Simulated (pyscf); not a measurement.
Optimised with ωB97X-D3(BJ)/def2-SVP in PySCF. MP2 and CC: frozen core, UHF for open shells. ΔMP2 is the change of the MP2 total energy from the triple- to the quadruple-zeta basis.

**Question.** GeH₂ (SMILES [GeH2]) [singlet] + H₃C–OH (SMILES CO) → H₃C–GeH₂–OH (SMILES [CH3][GeH2][OH])
Surface: singlet. Broken: C–O. Formed: C–Ge, Ge–O. Give ΔE‡ and ΔE from CCSD(T)/def2-TZVPP + ΔMP2(QZVPP), relative to the separated reactants.

**Answer.** ΔE‡ = 31.2 kcal/mol, ΔE = -68.4 kcal/mol. Zero-point energy shifts the barrier by +0.9 kcal/mol. It is an insertion, with an imaginary mode of 773i cm⁻¹. On the reactant side the descent ends in an adduct with a Ge–O contact, 19.7 kcal/mol under the separated species and 53.4 kcal/mol under the saddle at ωB97X-D3(BJ)/def2-TZVP. What is counted as formed (Ge–O) is already present as a longer contact in the reactant adduct; forming that adduct is a step of its own. At ωB97X-D3(BJ) the barrier from the zero used here is 33.8 kcal/mol. From the product side, CH₃• + HO–GeH₂• lies, by one bond made or cut, 15.5 kcal/mol under this saddle at ωB97M-D3(BJ). One saddle was located; it need not be the lowest between these sides. One closed-shell reference is unstable to symmetry breaking; treat the single-reference values with care. The CCSD(T) − MP2 part came from the unnamed code, without density fitting, on the same reference. The frozen core leaves the outer d or s,p core shells of the metals and heavy elements correlated in the MP2 and CC values, and def2-TZVPP describes them poorly, which can shift differences by a few kcal/mol. Elements up to Kr have no core potential and no relativistic terms here.
